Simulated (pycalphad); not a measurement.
All values are pycalphad results on the COST 507 light-alloy database (1999) (1 atm), not direct measurements. The data set is of 1999 and partly superseded. Diffusion is slow at the low end, where real alloys seldom reach equilibrium.

Problem. How does the equilibrium phase assembly of Al-0.34Cu (at.%) change on cooling from 1100 K to 400 K?

Solution. 
```tsv
T (K)	phases above	phases below
931.4	LIQUID	FCC_A1 + LIQUID
912.5	FCC_A1 + LIQUID	FCC_A1
614.9	FCC_A1	ALCU_THETA + FCC_A1
```
Changes were sought between steps of 20 K, so a narrower field can be missed.

Database names, with the compositions (at.%) that they take in these runs: ALCU_THETA: Al 67 Cu 33. FCC_A1 is fcc.
